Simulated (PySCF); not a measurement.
Bonds broken one at a time in the series Al Br-H. All species are isolated molecules in the gas phase. Strings in code marks are SMILES.

A: radical fragment (`[AlH][Br]`)
B: radical fragment (`[AlH2]`)
C: whole molecule (`[AlH2][Br]`)
D: whole molecule (`[Br][AlH][Br]`)
E: radical fragment (`[Br][Al][Br]`)
F: whole molecule (`[AlH3]`)

Question: Order them by dipole moment (lowest first) at the level r2SCAN-D4/def2-TZVP (PySCF 2.14.0).

Answer: F (0.00 D), B (0.46 D), D (0.83 D), C (1.15 D), E (1.30 D), A (1.45 D)
